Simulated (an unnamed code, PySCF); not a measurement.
Caution: the highest occupied level lies above zero, so the state may not be bound. This triplet is an excited state, 0.92 eV above the relaxed singlet at the level frozen-core CCSD(T)/aug-cc-pVDZ // PBE0-D3(BJ)/def2-TZVPD (unnamed code).

```xyz
5

O     -1.8126     0.6696     0.4412
C     -0.7508     0.1318     0.0949
Al     1.1593     0.5893     0.3303
F      2.2146    -0.5560    -0.3806
H     -0.8106    -0.8348    -0.4857
```

Charge -1, multiplicity 3.

Q: Give the Mulliken and meta-Löwdin atomic charges from PBE0-D3(BJ)/def2-TZVPD (PySCF).

A: 
```tsv
atom	Mulliken (e)	meta-Löwdin (e)
O1	-0.57	-0.50
C2	0.03	-0.09
Al3	-0.28	0.18
F4	-0.42	-0.61
H5	0.24	0.04
```
